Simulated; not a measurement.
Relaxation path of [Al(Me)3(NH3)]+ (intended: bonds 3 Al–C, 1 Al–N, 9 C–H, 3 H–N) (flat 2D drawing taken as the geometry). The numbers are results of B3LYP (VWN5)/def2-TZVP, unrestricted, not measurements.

```xyz
17

Al     0.0038    -0.0041     0.0000
C      1.4440     1.4361     0.0000
H      2.2194     2.2115     0.0000
H      2.3062     0.7625     0.0000
H      0.7704     2.2982     0.0000
C     -1.4364    -1.4443     0.0000
H     -2.2108    -2.2187     0.0000
H     -0.7610    -2.3087     0.0000
H     -2.2990    -0.7704     0.0000
C     -1.4364     1.4361     0.0000
H     -2.2101     2.2098     0.0000
H     -2.2985     0.7625     0.0000
H     -0.7613     2.3001     0.0000
N      1.4440    -1.4443     0.0000
H      2.1624    -2.1627     0.0000
H      0.8185    -2.2450     0.0000
H      2.2448    -0.8187     0.0000
```
Charge +1, spin multiplicity 2.

Energy above the end point at the optimiser's evaluations (trial steps that it rejected included):

(evaluation, kcal/mol): (1, 336.91); (10, 116.64); (19, 12.97); (28, 0.73); (37, 0.42); (46, 0.38); (54, 0.30); (63, 0.19); (72, 0.05); (81, 0.01); (90, 0.01); (99, 0.00)

Distances along the way (Å):

```json
[
 {"evaluation": "1", "C2–H17": "2.39", "Al1–C2": "2.04"},
 {"evaluation": "20", "C2–H17": "3.16", "Al1–C2": "4.12"},
 {"evaluation": "40", "C2–H17": "2.24", "Al1–C2": "4.59"},
 {"evaluation": "59", "C2–H17": "2.22", "Al1–C2": "4.51"},
 {"evaluation": "79", "C2–H17": "2.22", "Al1–C2": "4.45"},
 {"evaluation": "99", "C2–H17": "2.22", "Al1–C2": "4.45"}
]
```

Outcome: it ends as a complex of C2H9AlN + CH3 (closest contact C2···H17 2.2 Å, total charge +1); very flat minimum (lowest mode 16 cm⁻¹; its symmetry is not resolved) (C1). The run left the plane of its flat start without a push: numerical noise or an electronic solution of lower symmetry broke it. Which piece holds the charge and spin is not read from the run. Distances between the pieces and their soft modes are only loosely converged. Another start of this set ends 6.82 kcal/mol lower at this level (the intended structure, bonds 3 Al–C, 1 Al–N, 9 C–H, 3 H–N; Cs). <S²> = 0.75.
